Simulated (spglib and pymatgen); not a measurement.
Space group P6₃/mcm (No. 193); a = b = 8.646 Å, c = 5.879 Å, α = β = 90.00°, γ = 120.00°

```
atom  site  symmetry       x       y       z
----  ----  --------  ------  ------  ------
Zr      4d       3.2  0.3333  0.6667  0.0000
Zr      6g       m2m  0.2617  0.2617  0.7500
Cu      2b      -3.m  0.0000  0.0000  0.0000
Sn      6g       m2m  0.3864  0.3864  0.2500
```

In the conventional cell, repeated periodically, the Cu atom at (0.0000, 0.0000, 0.0000) of the first cell is replaced by Sc; no atom relaxes.

Task: What space group results, and how do the sites split?

Result: Trigonal, point group -3m (order 12, from 24), Pearson symbol hP18. Sites in one of the equivalent settings:

Space group P-31m (No. 162); a = b = 8.646 Å, c = 5.879 Å, α = β = 90.00°, γ = 120.00°

```json
[
 {"atom": "Zr", "site": "2c", "symmetry": "3.2", "x": "0.3333", "y": "0.6667", "z": "0.0000"},
 {"atom": "Zr", "site": "2d", "symmetry": "3.2", "x": "0.3333", "y": "0.6667", "z": "0.5000"},
 {"atom": "Zr", "site": "6k", "symmetry": "..m", "x": "0.2617", "y": "0.2617", "z": "0.7500"},
 {"atom": "Sc", "site": "1a", "symmetry": "-3.m", "x": "0.0000", "y": "0.0000", "z": "0.0000"},
 {"atom": "Cu", "site": "1b", "symmetry": "-3.m", "x": "0.0000", "y": "0.0000", "z": "0.5000"},
 {"atom": "Sn", "site": "6k", "symmetry": "..m", "x": "0.3864", "y": "0.3864", "z": "0.2500"}
]
```

Structure: Materials Project mp-1106301, relaxed with DFT. (spglib and pymatgen; tolerance 0.01 Å.)
